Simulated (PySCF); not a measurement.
Gas-phase reaction: 2 N + Si(NH₂)₄ → HSiNH₂ + 5 NH

Method: PySCF energies plus ideal-gas RRHO corrections (1 bar). † marks an energy on the PBE0/def2-TZVP geometry and frequencies; other levels use their own. MP2 freezes the core. 6-31G* has spherical d functions here. Open shells (unrestricted): N (multiplicity 4), NH (multiplicity 3); the rest are closed-shell singlets. B3LYP is the form with VWN-RPA correlation. Si(NH₂)₄, HSiNH₂: computed as isolated molecules; such fragments, hydroxides, amides, oligomers or adducts are transient or little studied in the gas. MP2 isn't extrapolated to the basis-set limit; its ΔH°(298 K) is 1315.4 kJ in def2-SVP and 1408.5 kJ in def2-TZVPP. The harmonic model lacks anharmonicity and excited electronic states, which grow with temperature; levels with a mode under 35 cm⁻¹ are left out. Internal rotation in Si(NH₂)₄, HSiNH₂ is treated as a harmonic vibration of one conformer, which makes the entropy rough.

```
level               ΔE electronic, kJ  ΔH°(298 K), kJ  ΔS°(298 K), J/K  ΔG°(800 K), kJ
------------------  -----------------  --------------  ---------------  --------------
B3LYP/6-31G*                     1246            1169              510             762
B3LYP/def2-TZVP†                 1288            1212              508             807
BLYP/def2-TZVP†                  1248            1172              508             767
MP2/def2-TZVPP†                  1484            1408              508            1003
PBE/def2-TZVP†                   1335            1260              508             854
PBE0/def2-TZVP                   1340            1264              508             859
ωB97M-V/def2-TZVP†               1381            1305              508             900
```
ΔH° is lowest at B3LYP/6-31G* and highest at MP2/def2-TZVPP†. No reference value is set beside these.
